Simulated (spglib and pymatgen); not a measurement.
**TbS: a form to analyse**

TbS is taken in the cubic space group Fm-3m (No. 225), the rock salt structure, Pearson symbol cF8. Cell: a = b = c = 5.537 Å, α = β = γ = 90.00°. Tb on 4b sees 6 S at 2.768 Å (octahedral). S on 4a has 6 Tb at 2.768 Å (octahedral). (Neighbours: up to the widest gap in distance over summed covalent radii, below 1.35, at either atom; cation-cation contacts left out.)

**Question.** Which lines does a powder of this crystal give with Cu Kα radiation (λ = 1.54184 Å)?

**Answer.** Simulated powder pattern, Cu Kα, λ = 1.54184 Å (kinematic, ideal powder, no thermal factors, no anomalous dispersion; the 30 strongest lines at most, above 1 %, up to 2θ = 90°):

```csv
2θ (°),d (Å),I/Imax (%),hkl
27.91,3.197,81,(111)
32.34,2.768,100,(200)
46.38,1.958,72,(220)
55.00,1.669,40,(311)
57.67,1.598,25,(222)
67.69,1.384,11,(400)
74.73,1.270,16,(331)
77.02,1.238,32,(420)
86.02,1.130,25,(422)
```

The structure is the DFT-relaxed one (GGA, GGA+U or r2SCAN) of Materials Project entry mp-1610. By spglib and pymatgen, symprec 0.01 Å.
